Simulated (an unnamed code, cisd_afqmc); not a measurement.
Species: AlF, charge 0, singlet. AlF (SMILES [Al][F]).
B3LYP-D3(BJ)/def2-TZVP minimum from the unnamed code:
```
Al
F 1 1.6716
```
Charge 0, spin multiplicity 1.

Atomisation energy term by term, kcal/mol (programs: unnamed code, cisd_afqmc). Radicals and triplets start from unrestricted determinants; spin-orbit coupling is neglected. Correlated methods leave the cores frozen. Rows without X2C or -DK are non-relativistic. AFQMC/CISD: phaseless, guided by CISD from CCSD amplitudes; bars are statistical, one sigma. Outlying blocks are dropped, and bars are widened where a walk drifts. Over all cases where full CI ran beside it in this data, AFQMC minus full CI had a median of +0.1 mEh and passed +0.4 mEh in a tenth of the cases. CBS(X,Y): correlation extrapolated as X^-3, Hartree-Fock from the larger set (Q,5: extrapolated as (X+1)exp(-9√X)). A bracket is a step between two methods taken in the basis named. '+ core + X2C': CCSD(T) terms for core correlation (cc-pwCVTZ, 1s frozen past Ne) and scalar relativity (cc-pVTZ-DK). Where a partner has so few electrons that a lower coupled-cluster level is exact, that level stands in.

```csv
term,basis,kcal/mol
Hartree-Fock,"CBS(cc-pV(Q+d)Z,cc-pV(5+d)Z)",119.64
CCSD correlation,"CBS(cc-pV(Q+d)Z,cc-pV(5+d)Z)",40.33
(T),"CBS(cc-pV(Q+d)Z,cc-pV(5+d)Z)",3.47
CCSDT(Q) - CCSD(T),cc-pV(Q+d)Z,-0.14
CCSDTQ - CCSDT(Q),cc-pV(D+d)Z,-0.04
core correlation,cc-pwCVTZ,0.22
scalar relativity,"X2C, cc-pVTZ-DK",-0.28
minus zero-point energy,"B3LYP-D3(BJ)/def2-TZVP, harmonic",-1.10
sum: D0,,162.1
```

The step beyond CCSD(T) by other levels: CCSDTQ in cc-pV(D+d)Z 0.17; AFQMC/CISD in cc-pV(D+d)Z 0.47 ± 0.19; CCSDT(Q) in cc-pV(D+d)Z 0.21; AFQMC/CISD in cc-pV(T+d)Z -0.19 ± 0.22; CCSDT(Q) in cc-pV(T+d)Z -0.11; AFQMC/CISD in cc-pV(Q+d)Z 0.06 ± 0.26 kcal/mol.
